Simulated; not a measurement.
Consider the energy of one form of SrZrO3 over another. The value is E(A) − E(B), in meV per atom.

A: SrZrO3 (Pnma), 20 atoms in the cell, k-point mesh 6×6×4 on the run's own vectors.
```
SrZrO3
1.0
    0.00000     0.00000     5.82218
    5.87816     0.00000     0.00000
    0.00000     8.25583     0.00000
Sr Zr O
4 4 12
Direct
  0.00698   0.53108   0.25000
  0.99302   0.46892   0.75000
  0.50698   0.96892   0.75000
  0.49302   0.03108   0.25000
  0.00000   0.00000   0.00000
  0.50000   0.50000   0.00000
  0.50000   0.50000   0.50000
  0.00000   0.00000   0.50000
  0.21462   0.28517   0.46036
  0.78538   0.71483   0.53964
  0.71462   0.21483   0.53964
  0.28538   0.78517   0.46036
  0.28538   0.78517   0.03964
  0.71462   0.21483   0.96036
  0.78538   0.71483   0.96036
  0.21462   0.28517   0.03964
  0.92490   0.98053   0.25000
  0.07510   0.01947   0.75000
  0.42490   0.51947   0.75000
  0.57510   0.48053   0.25000
```

B: SrZrO3 (cubic perovskite, Pm-3m), 5 atoms in the cell, strained: lattice held at the given values, k-point mesh 7×7×7 on the run's own vectors.
```yaml
crystal:
  lattice:
    - [4.11253, 0.00000, 0.00000]
    - [0.00000, 4.11253, 0.00000]
    - [0.00000, 0.00000, 4.11253]
  atoms:
    - { symbol: Sr, position: [0.50000, 0.50000, 0.50000] }
    - { symbol: Zr, position: [0.00000, 0.00000, 0.00000] }
    - { symbol: O, position: [0.00000, 0.50000, 0.00000] }
    - { symbol: O, position: [0.50000, 0.00000, 0.00000] }
    - { symbol: O, position: [0.00000, 0.00000, 0.50000] }
```

Plane-wave PAW calculations with the program, its PAW set soft_1, cutoff 420 eV. The structures are at rest with PBE, within the held lattices; other levels are single points on them. Neutral cells; Fermi-Dirac smearing of at most 0.05 eV in the solids, energies taken to zero width. The lattices are those relaxed with PBE or held as stated, so at other levels the solids can be strained, which adds to the spread. Larger cells are relaxed from a start prepared with the learned potential CHGNet, on a coarser mesh till forces fall under 0.03 eV/Å, which some starts already meet. Space groups of crystals are read within 0.01 Å. Nuclei at rest; no vibrational terms. The structures are the rest points that the relaxations reached, not proven lowest. No phonons were computed, so the higher form may be unstable once its symmetry is let go.

Problem. What value does LDA give?

Solution. -46 meV/atom for A less B, so SrZrO3 (Pnma) (A) lies lower.

Problem. How does the value move with the functional?

Solution. 
```csv
Method,value (meV/atom),less LDA
PBEsol,-51,-5
```

The levels shown span 5 meV/atom, from PBEsol (-51) to LDA (-46).
